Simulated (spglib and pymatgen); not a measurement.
Simulated powder pattern, Co Kα, λ = 1.79026 Å (kinematic, ideal powder, no thermal factors, no anomalous dispersion; the 14 strongest lines at most, above 1 %, up to 2θ = 90°):

```
2θ (°)  I/Imax (%)
------  ----------
24.18           11
30.52           53
32.91           19
36.62          8.1
39.31          100
48.39          9.5
49.53          8.3
54.24           26
59.30          8.7
60.22          8.3
67.23           10
69.02           18
71.75           12
76.50           13
```

**Question.** Which structure gives this pattern?
(A) La2B3Br, P-6m2 (No. 187), a = b = 7.8544 Å, c = 8.5480 Å, α = β = 90.00°, γ = 120.00°
(B) La5In3Br, P6₃/mcm (No. 193), a = b = 9.8121 Å, c = 6.9458 Å, α = β = 90.00°, γ = 120.00°
(C) La(BIr)4, P4₂/n, origin choice 1 (No. 86), a = b = 7.7249 Å, c = 3.9724 Å, α = β = γ = 90.00°
(D) La(CoB)4, P4₂/n, origin choice 1 (No. 86), a = b = 7.0865 Å, c = 3.7720 Å, α = β = γ = 90.00°

**Answer.** A, La2B3Br, P-6m2 (No. 187), a = b = 7.8544 Å, c = 8.5480 Å, α = β = 90.00°, γ = 120.00°

Other candidates: La(BIr)4, DFT-relaxed, Materials Project mp-9596; La5In3Br, DFT-relaxed, Materials Project mp-631961; La(CoB)4, DFT-relaxed, Materials Project mp-1189727.

Structure: Materials Project mp-568985, relaxed with DFT. (spglib and pymatgen; tolerance 0.01 Å.)
